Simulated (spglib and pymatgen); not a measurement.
# Ce2Ge3Rh structure problem

The cell below is in an arbitrary setting: basis, origin, orientation and order of atoms are not standard.

```yaml
crystal:
  lattice:
    - [5.40942, 11.61174, 8.80330]
    - [0.27726, -11.46101, -10.41451]
    - [-2.98114, -9.20859, -11.38329]
  atoms:
    - { symbol: Ce, position: [0.22224, 0.04274, 0.82141] }
    - { symbol: Ce, position: [0.22224, 0.54274, 0.57716] }
    - { symbol: Ce, position: [0.72224, 0.04274, 0.07716] }
    - { symbol: Ce, position: [0.72224, 0.54274, 0.32141] }
    - { symbol: Ge, position: [0.72224, 0.54274, 0.90229] }
    - { symbol: Ge, position: [0.72224, 0.54274, 0.73766] }
    - { symbol: Ge, position: [0.22224, 0.04274, 0.40229] }
    - { symbol: Ge, position: [0.22224, 0.04274, 0.23766] }
    - { symbol: Ge, position: [0.22224, 0.54274, 0.99487] }
    - { symbol: Ge, position: [0.72224, 0.04274, 0.49487] }
    - { symbol: Rh, position: [0.72224, 0.04274, 0.65749] }
    - { symbol: Rh, position: [0.22224, 0.54274, 0.15749] }
```

**Question.** Determine the space group and list the independent atoms.

**Answer.** Orthorhombic, point group mm2, Pearson symbol oI12; the primitive cell holds 6 atoms. Sites, in one of the equivalent choices of origin:

Space group Imm2 (No. 44); a = 4.0779 Å, b = 4.2811 Å, c = 14.9420 Å, α = β = γ = 90.00°

```json
[
 {"atom": "Ce", "site": "2a", "symmetry": "mm2", "x": "0.0000", "y": "0.0000", "z": "0.8771"},
 {"atom": "Ce", "site": "2b", "symmetry": "mm2", "x": "0.0000", "y": "0.5000", "z": "0.1213"},
 {"atom": "Ge", "site": "2a", "symmetry": "mm2", "x": "0.0000", "y": "0.0000", "z": "0.2962"},
 {"atom": "Ge", "site": "2a", "symmetry": "mm2", "x": "0.0000", "y": "0.0000", "z": "0.4608"},
 {"atom": "Ge", "site": "2b", "symmetry": "mm2", "x": "0.5000", "y": "0.0000", "z": "0.2036"},
 {"atom": "Rh", "site": "2b", "symmetry": "mm2", "x": "0.5000", "y": "0.0000", "z": "0.0410"}
]
```

Coordinates from mp-1226876 of the Materials Project (computed, not measured). (spglib and pymatgen; tolerance 0.01 Å.)
